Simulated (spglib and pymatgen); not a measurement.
Space group P6₃/mmc (No. 194); a = b = 4.381 Å, c = 7.885 Å, α = β = 90.00°, γ = 120.00°

| atom | site | symmetry | x | y | z |
|---|---|---|---|---|---|
| Ce | 2a | -3m. | 0.0000 | 0.0000 | 0.0000 |
| As | 2d | -6m2 | 0.6667 | 0.3333 | 0.2500 |
| Pd | 2c | -6m2 | 0.3333 | 0.6667 | 0.2500 |

In a 2×2×2 supercell of the conventional cell, repeated periodically, the Pd atom at (0.3333, 0.6667, 0.2500) of the first cell is removed; no atom relaxes.

Problem. Give the symmetry of the changed crystal and its independent sites.

Solution. Hexagonal, point group -6m2 (order 12, from 24), Pearson symbol hP47. Geometry alone; nothing is said of energy. Sites in one of the equivalent settings:

Space group P-6m2 (No. 187); a = b = 8.7614 Å, c = 15.7703 Å, α = β = 90.00°, γ = 120.00°

| atom | site | symmetry | x | y | z |
|---|---|---|---|---|---|
| Ce | 6n | .m. | 0.3333 | 0.1667 | 0.1250 |
| Ce | 6n | .m. | 0.3333 | 0.1667 | 0.3750 |
| Ce | 2h | 3m. | 0.3333 | 0.6667 | 0.1250 |
| Ce | 2h | 3m. | 0.3333 | 0.6667 | 0.3750 |
| As | 3j | mm2 | 0.1667 | 0.3333 | 0.0000 |
| As | 3k | mm2 | 0.1667 | 0.3333 | 0.5000 |
| As | 1e | -6m2 | 0.6667 | 0.3333 | 0.0000 |
| As | 1f | -6m2 | 0.6667 | 0.3333 | 0.5000 |
| As | 2g | 3m. | 0.0000 | 0.0000 | 0.2500 |
| As | 6n | .m. | 0.5000 | 0.5000 | 0.2500 |
| Pd | 1b | -6m2 | 0.0000 | 0.0000 | 0.5000 |
| Pd | 3j | mm2 | 0.0000 | 0.5000 | 0.0000 |
| Pd | 3k | mm2 | 0.5000 | 0.5000 | 0.5000 |
| Pd | 6n | .m. | 0.1667 | 0.3333 | 0.2500 |
| Pd | 2i | 3m. | 0.6667 | 0.3333 | 0.2500 |

Coordinates from mp-8948 of the Materials Project (computed, not measured). (spglib and pymatgen; tolerance 0.01 Å.)
